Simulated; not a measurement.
# How many bands does the GW gap of NaSrI3 (cubic perovskite) (Pm-3m) need?

Aim: see how the G0W0 gap of NaSrI3 (cubic perovskite) (Pm-3m) on PBE moves with empty bands and screening cutoff, and what each rung costs.

Program: an electronic-structure code. Level of theory: G0W0 on PBE, plane waves, PAW. Results are calculated unless marked as measured.

## 1. Starting point

The structure is cubic, space group Pm-3m (No. 221). Conventional cell: a = 6.459 Å, b = 6.459 Å, c = 6.459 Å, α = 90.00°, β = 90.00°, γ = 90.00°. Nearest to Na lie 12 I at 4.57 Å. Nearest to Sr lie 6 I at 3.23 Å. I has 2 Sr at 3.23 Å nearest. It derives from NaCaI3. Farther neighbours and most contacts between anions are not listed.

The structure was relaxed with PBE-D3(BJ). The runs that relaxed it are not among those shown. Spin-orbit coupling is left out unless a step names it. The default PAW set here is soft_2. Its files were made with PBE.

## 2. 132 empty bands, screening to 36 eV

Now the one-shot GW correction: screening in the RPA, then the self-energy of the levels asked for.

The input, input.yaml:

```yaml
crystal:
  lattice:
    - [6.4585889899, 0.0, 0.0]
    - [0.0, 6.4585889899, 0.0]
    - [0.0, 0.0, 6.4585889899]
  atoms:
    - { symbol: Na, position: [0.0, 0.0, 0.0] }
    - { symbol: Sr, position: [0.5, 0.5, 0.5] }
    - { symbol: I, position: [0.5, 0.5, 0.0] }
    - { symbol: I, position: [0.5, 0.0, 0.5] }
    - { symbol: I, position: [0.0, 0.5, 0.5] }
kpoints:
  mp_grid: { grid: [2, 2, 2] }
hamiltonian:
  xc: pbe
scf:
  occupations: { method: fixed }
gw:
  n_empty_bands: 132
  ecut_chi: 36
  qp_bands: [v2, c2]
  qp_kpoints: band_edges
  screening: { model: contour_deformation }
```

Started as:

```bash
$ dft run input.yaml --threads 4 --pin off --max-ram 17510MiB --backend cpu --events-out ev --progress --plain --runs-dir out
```

Numbers of over 12 decimals in the logs are rounded to 6 here.

What it wrote:

```text
Engine: dft, aarch64-unknown-linux-gnu
Pseudopotentials: kind: paw
Pseudopotential: Na, paw, valence charge 9, recommended cutoff 420 eV (normal), Na.paw
Pseudopotential: Sr, paw, valence charge 10, recommended cutoff 420 eV (normal), Sr.paw
Pseudopotential: I, paw, valence charge 17, recommended cutoff 420 eV (normal), I.paw
Functional definition: PBE
  parameter kappa = 0.804
  parameter beta = 0.066725
  exchange = pbe_x(kappa = kappa, mu = beta*pi^2/3)
  correlation = pbe_c(beta = beta)
Crystal: 5 atoms, lattice volume = 269.410 Å³
Basis set: ecut = 420 eV, 5257 PW (Γ)
Bands: 42, of which v1, the nominal top of the filled ones, is band 35 counted from 1 (34 counted from 0)
Symmetry: 48 space group operations
Space group: Pm-3m (ITA 221), of the structure as read, at distance tolerance 6.5e-5 Å
k-points: 4 of 8
Non-local potential: Na, projectors of the file, l = 0: 3, l = 1: 2, l = 2: 1
Non-local potential: Sr, projectors of the file, l = 0: 3, l = 1: 2, l = 2: 2
Non-local potential: I, projectors of the file, l = 0: 2, l = 1: 2, l = 2: 2, l = 3: 2
PAW form: soft (Blöchl's): semilocal exchange-correlation on the pseudo side does not see the compensation charge
PAW one-centre angular grid: Na, 110 points (default); XC on 64 Gauss nodes
PAW one-centre angular grid: Sr, 110 points (default); XC on 64 Gauss nodes
PAW one-centre angular grid: I, 590 points (default); XC on 64 Gauss nodes
Initial density: superposition of atomic densities (neutral atoms: chi_scale 0, normalization atom), corrected by the library's trained network
Initial wavefunctions: pseudopotential atomic-orbital guess
Functional: x = pbe(κ = 0.804, μ = 0.219515), c = pbe(β = 0.066725)
SCF iter   1: F=—  HF=-27575.887175 eV  |F-HF|=—  |Δ(HF+E_count)|=         —  Δρ=5.74e-4  dr2=1.74e-3  ethr=1.77e-3  ⟨swp⟩=6.2  Hψ=620  notcnv=0  defer=17
preconditioner: auto → Resta (q_TF=auto, 2.179 Å⁻¹)  ε∞=2.7  [insulator: Δε(μ)=2.407 eV  Ē_g=8.441 eV  n_scr=56 (ndim 8)  ℏωp=11.1 eV  f_vac=0.297  ε∞_Penn≈2.7]
SCF iter   2: F=—  HF=-27575.888385 eV  |F-HF|=—  |Δ(HF+E_count)|=   1.21e-3  Δρ=2.94e-4  dr2=4.29e-4  ethr=2.48e-6  ⟨swp⟩=4.2  Hψ=430  notcnv=0  defer=19
SCF iter   3: F=—  HF=-27575.889036 eV  |F-HF|=—  |Δ(HF+E_count)|=   6.51e-4  Δρ=1.06e-4  dr2=7.30e-5  ethr=6.12e-7  ⟨swp⟩=2.0  Hψ=245  notcnv=0  defer=16
SCF iter   4: F=—  HF=-27575.889099 eV  |F-HF|=—  |Δ(HF+E_count)|=   6.36e-5  Δρ=3.12e-5  dr2=7.59e-6  ethr=1.04e-7  ⟨swp⟩=2.5  Hψ=264  notcnv=0  defer=16
SCF iter   5: F=—  HF=-27575.889104 eV  |F-HF|=—  |Δ(HF+E_count)|=   5.11e-6  Δρ=1.01e-5  dr2=4.90e-7  ethr=1.08e-8  ⟨swp⟩=2.0  Hψ=233  notcnv=0  defer=16
SCF iter   6: F=-27575.889105 eV  HF=-27575.889105 eV  |F-HF|=1.02e-8  |Δ(HF+E_count)|=   7.50e-7  Δρ=4.08e-6  dr2=6.66e-8  ethr=1.43e-10  ⟨swp⟩=17.5  Hψ=965  notcnv=0
SCF 1 converged in 6 iterations: F = -27575.889105 eV  dr2 = 6.66e-8
  greatest PAW one-centre occupation: 0.999 electrons in one spin orbital (limit 2), on the Na atom at site 0 (counted from 0), in its partial waves of l = 0
NSCF: frozen V_eff on 4 k-points
G₀W₀ screening: q 1/4
[... further progress lines ...]
SCF converged after 6 iterations
Free energy (F): -27575.889105 eV
Harris-Foulkes:  -27575.889105 eV  (|F-HF|=1.02e-8)
Internal energy: -27575.889105 eV  (E = F + TS)
E sigma→0 (E₀):  -27575.889105 eV
Fermi energy:    1.636414 eV
--- Per-component energies (eV) ---
  E_band       = -1681.111555
  E_kinetic    = 930.351837
  E_local      = -9755.613483  (includes V_loc(G=0)·N_el)
  E_nonlocal   = 46.269308
  E_hartree    = 4514.814098
  E_xc         = -595.448083
  E_vxc        = -596.472913  (∫ρ·V_xc dr)
  E_paw        = -17409.375591  (= ΣΔE_a)
  E_vpaw       = -1335.281549  (= ΣTr[D̂ρ^β])
  E_aug_tail   = -0.000028  (compensation charges beyond the density's cutoff)
  E_ewald      = -5306.887163
  E_smearing   = -0.000000  (= −TS)
  E_closure    = 0.000000  (closes the sum)
  Σ components = -27575.889105   (vs F -27575.889105, Δ=0.00e0)
--- Band table (eV) ---
  k-point 0: bands = [... 31 lower, 1.1531, 1.3562, 1.3562, 1.3562, 4.0186, 5.8319, 5.8319, 5.8319, ... 3 higher]
  k-point 1: bands = [... 31 lower, 0.8422, 1.0557, 1.2908, 1.2908, 5.0139, 5.9205, 6.0458, 6.8400, ... 3 higher]
  k-point 2: bands = [... 31 lower, 0.8602, 0.8608, 0.8608, 1.6305, 5.0609, 7.0171, 7.0179, 7.0256, ... 3 higher]
  k-point 3: bands = [... 31 lower, 0.3482, 1.6364, 1.6364, 1.6364, 4.4362, 7.3737, 7.3737, 7.3737, ... 3 higher]
--- G₀W₀: contour deformation, 6 samples at zero and on the imaginary axis and 1 off it, 8 q-points, 132 empty bands' worth ---
  eigenvalues of the whole cell's RPA ε∞ on this k-mesh (on a slab, of 1 + 4πα/V) = 3.0442, 3.0442, 3.0442; static W/v taken at q = 0 is 0.328492
  bands read: the sum over 167 bands ends inside a degenerate multiplet in 1 slot, whose members it reads at an even weight; the widest, k=3: bands 167 to 169 (counted from 1) at 1/3 each
  gw.qp_kpoints: band_edges: 4 of 4 stored k-points solved, in 1 pass; an edge of the gap read off the rows below is read off those points alone
    ik  band        ε_KS         Σx   Σc(E_QP)       V_xc       Z   E_QP_lin       E_QP  E_QP is
     0    34      1.3562   -17.3237     2.2681   -14.2027  0.7814     0.4867     0.5033  root
     0    35      1.3562   -17.3237     2.2681   -14.2027  0.7814     0.4867     0.5033  root
     0    36      4.0186    -2.3990    -2.5194    -5.5239  0.8327     4.6309     4.6241  root
     0    37      5.8319    -4.9219    -3.3085    -9.2672  0.8060     6.8903     6.8686  root
     1    34      1.2908   -17.1994     2.2991   -14.0205  0.7787     0.3928     0.4112  root
     1    35      1.2908   -17.1994     2.2991   -14.0205  0.7787     0.3928     0.4112  root
     1    36      5.0139    -3.3857    -2.5501    -6.7852  0.8194     5.8811     5.8632  root
     1    37      5.9205    -5.0588    -3.3795    -9.5181  0.8041     7.0244     7.0004  root
     2    34      0.8608   -16.1904     2.3429   -12.8583  0.7696    -0.1555    -0.1284  root
     2    35      1.6305   -17.3085     2.2462   -14.2337  0.7797     0.7864     0.8020  root
     2    36      5.0609    -2.7328    -2.6158    -6.2030  0.8201     5.9339     5.9153  root
     2    37      7.0171    -7.0909    -3.6290   -12.2279  0.7985     8.5810     8.5252  root
     3    34      1.6364   -17.3320     2.2487   -14.2565  0.7797     0.7941     0.8096  root
     3    35      1.6364   -17.3320     2.2487   -14.2565  0.7797     0.7941     0.8096  root
     3    36      4.4362    -1.9414    -2.5247    -5.1547  0.8302     5.1346     5.1248  root
     3    37      7.3737    -3.9110    -3.0224    -7.6234  0.8115     8.0737     8.0636  root
```

The job ended after 8.2 s (4 threads of Arm Neoverse V2, shared host; peak memory 0.85 GiB).

This step gave:

| Quantity | Value |
| --- | --- |
| bands summed | 167 |
| RPA ε∞ on this mesh (eigenvalues) | 3.044, 3.044, 3.044 |
| plane waves in the screening matrix | 123 |
| q-points in the mesh | 8 |
| G0W0 gap on the mesh | 3.814 eV |
| k of the valence top | -0.5, -0.5, -0.5 |
| k of the conduction bottom | 0, 0, 0 |
| starting gap on the mesh | 2.382 eV |
| Z at the valence top | 0.7797 |
| Z at the conduction bottom | 0.8327 |
| least direct G0W0 gap on the computed points | 4.121 eV |

The gap on the mesh goes from 2.38 eV to 3.81 eV, a correction of +1.43 eV. Between the two edge states, bare exchange in place of the xc potential would open the gap by 6.20 eV, and correlation takes back 4.77 eV.

## 3. 522 empty bands, screening to 90 eV

Another rung: the empty bands reach about as high as the screening cutoff, so the two stay in balance.

Edit input.yaml of step 2 so:

```diff
@@ -18,4 +18,4 @@
 gw:
-  n_empty_bands: 132
-  ecut_chi: 36
+  n_empty_bands: 522
+  ecut_chi: 90.0
   qp_bands: [v2, c2]
```

What it wrote:

```text
[...]
Crystal: 5 atoms, lattice volume = 269.410 Å³
Basis set: ecut = 420 eV, 5257 PW (Γ)
Bands: 42, of which v1, the nominal top of the filled ones, is band 35 counted from 1 (34 counted from 0)
[... 1 set-up line left out ...]
[...]
k-points: 4 of 8
[...]
SCF iter   1: F=—  HF=-27575.887175 eV  |F-HF|=—  |Δ(HF+E_count)|=         —  Δρ=5.74e-4  dr2=1.74e-3  ethr=1.77e-3  ⟨swp⟩=6.2  Hψ=620  notcnv=0  defer=17
[...]
SCF iter   6: F=-27575.889105 eV  HF=-27575.889105 eV  |F-HF|=1.02e-8  |Δ(HF+E_count)|=   7.50e-7  Δρ=4.08e-6  dr2=6.66e-8  ethr=1.43e-10  ⟨swp⟩=17.5  Hψ=965  notcnv=0
SCF 1 converged in 6 iterations: F = -27575.889105 eV  dr2 = 6.66e-8
[...]
NSCF: frozen V_eff on 4 k-points
G₀W₀ screening: q 1/4
[... further progress lines ...]
SCF converged after 6 iterations
Free energy (F): -27575.889105 eV
[...]
Internal energy: -27575.889105 eV  (E = F + TS)
E sigma→0 (E₀):  -27575.889105 eV
Fermi energy:    1.636414 eV
[...]
--- Band table (eV) ---
  k-point 0: bands = [... 31 lower, 1.1531, 1.3562, 1.3562, 1.3562, 4.0186, 5.8319, 5.8319, 5.8319, ... 3 higher]
  k-point 1: bands = [... 31 lower, 0.8422, 1.0557, 1.2908, 1.2908, 5.0139, 5.9205, 6.0458, 6.8400, ... 3 higher]
  k-point 2: bands = [... 31 lower, 0.8602, 0.8608, 0.8608, 1.6305, 5.0609, 7.0171, 7.0179, 7.0256, ... 3 higher]
  k-point 3: bands = [... 31 lower, 0.3482, 1.6364, 1.6364, 1.6364, 4.4362, 7.3737, 7.3737, 7.3737, ... 3 higher]
[...]
0    34      1.3562   -17.3237     1.8106   -14.2027  0.7729     0.0024     0.0458  root
     0    35      1.3562   -17.3237     1.8106   -14.2027  0.7729     0.0024     0.0458  root
     0    36      4.0186    -2.3990    -2.6123    -5.5239  0.8329     4.5359     4.5312  root
     0    37      5.8319    -4.9219    -3.5651    -9.2672  0.8039     6.6235     6.6120  root
     1    34      1.2908   -17.1994     1.8544   -14.0205  0.7704    -0.0799    -0.0337  root
     1    35      1.2908   -17.1994     1.8544   -14.0205  0.7704    -0.0799    -0.0337  root
     1    36      5.0139    -3.3857    -2.7144    -6.7852  0.8183     5.7100     5.6989  root
     1    37      5.9205    -5.0588    -3.6454    -9.5181  0.8019     6.7473     6.7345  root
[...]
3    34      1.6364   -17.3320     1.7859   -14.2565  0.7709     0.3049     0.3468  root
     3    35      1.6364   -17.3320     1.7859   -14.2565  0.7709     0.3049     0.3468  root
     3    36      4.4362    -1.9414    -2.6145    -5.1547  0.8303     5.0423     5.0350  root
     3    37      7.3737    -3.9110    -3.2075    -7.6234  0.8107     7.8837     7.8786  root
```

The job ended after 59 s (4 threads; peak memory 2.9 GiB).

Numbers from this step:

| Quantity | Value |
| --- | --- |
| bands summed | 557 |
| RPA ε∞ on this mesh (eigenvalues) | 3.008, 3.008, 3.008 |
| plane waves in the screening matrix | 485 |
| q-points in the mesh | 8 |
| G0W0 gap on the mesh | 4.184 eV |
| k of the valence top | -0.5, -0.5, -0.5 |
| k of the conduction bottom | 0, 0, 0 |
| starting gap on the mesh | 2.382 eV |
| Z at the valence top | 0.7709 |
| Z at the conduction bottom | 0.8329 |
| least direct G0W0 gap on the computed points | 4.485 eV |

Against the run with 2×2×2 mesh, 132 empty bands, screening to 36 eV, the gap moves by +0.37 eV.

## 4. Convergence and cost

Times are wall times on 4 threads of Arm Neoverse V2, shared host, good to a factor of about two.

```
 mesh        files            frequency  bands summed  cutoff (eV)  start (eV)  G0W0 (eV)   time  host memory (GiB)
2×2×2  default PAW  contour deformation           167           36       2.382      3.814  8.2 s               0.85
2×2×2  default PAW  contour deformation           557           90       2.382      4.184   59 s                2.9
```

The parts of the quasiparticle energy at the two band edges (eV; QP = start + Σx + Σc − Vxc):

```
      run               edge  start      Σx     Σc     Vxc     Z    QP
167 bands        valence top   1.64  -17.33   2.25  -14.26  0.78  0.81
167 bands  conduction bottom   4.02   -2.40  -2.52   -5.52  0.83  4.62
557 bands        valence top   1.64  -17.33   1.79  -14.26  0.77  0.35
557 bands  conduction bottom   4.02   -2.40  -2.61   -5.52  0.83  4.53
```

## 5. What came out

```
167 bands, 36 eV                    : 3.814 eV
557 bands, 90 eV                    : 4.184 eV
estimated limit in bands and cutoff : 4.34 eV
mesh and start                      : 2×2×2, PBE
```

A line in one over the bands through the two rungs gives 4.34 eV, +0.16 eV from the top rung; with two points alone it is an unchecked estimate. The rungs stand 0.53 eV (167 bands) and 0.16 eV (557 bands) from it. From 167 to 557 bands the gap moves by +0.37 eV while the time grows 7.2-fold. Σc changes by −0.46 eV at the valence top and −0.09 eV at the conduction bottom, so the valence edge carries most of the change. The 2×2×2 mesh is coarse for this cell (its supercell is 13 Å along the shortest edge). The RPA ε∞ on it, from the PBE start, is 3.01; such meshes misread the long-range screening, most where the gap is narrow. This is the ideal cubic cell; many perovskites, halides above all, are cubic only on average, and local tilts or off-centring can widen the gap. The many-body steps are scalar-relativistic: spin-orbit coupling is not in them.

[Paths, hosts, dates, memory and timing lines, banners, echoed tables and standing remarks are left out of the program output.]

[Logs are printed without paths, hosts, clocks, repeated set-up lines and the standing remarks that a program may print on its own settings, such as how far it seeks lower states.]

[Runs of the session that timed out or met a known fault of the program may be left out.]

[Cells called generated may have been cut or substituted from an entry of the Crystallography Open Database or the Materials Project.]

[Hosts, paths, dates, database ids (printed as entryN), source tags and the programs' standing remarks are cut or masked in the printed files.]
